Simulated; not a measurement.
Species: BeF, charge 1, multiplicity 1. SMILES: [Be+][F]
Structure (B3LYP-D3(BJ)/def2-TZVP minimum search):
```xyz
2

Be     0.0000     0.0000    -0.9158
F      0.0000     0.0000     0.4070
```
Charge +1, spin multiplicity 1.

Give the harmonic wavenumbers at B3LYP-D3(BJ)/def2-TZVP (finite differences of forces, unscaled).

1420 cm⁻¹. Zero-point energy 2.0 kcal/mol.

From these and the geometry, give the ideal-gas thermochemistry at 298.15 K and 1 atm (rigid rotor, harmonic oscillator).

Point group C∞v, rotational symmetry number 1. Rotational constants 47.24, 47.24 GHz. S(trans) 35.92, S(rot) 11.68, S(vib) 0.02, S(elec, spin only) 0.00, S 47.6 cal/(mol K). H(298) - H(0) 2.08 kcal/mol; G - E(el) -10.1 kcal/mol.
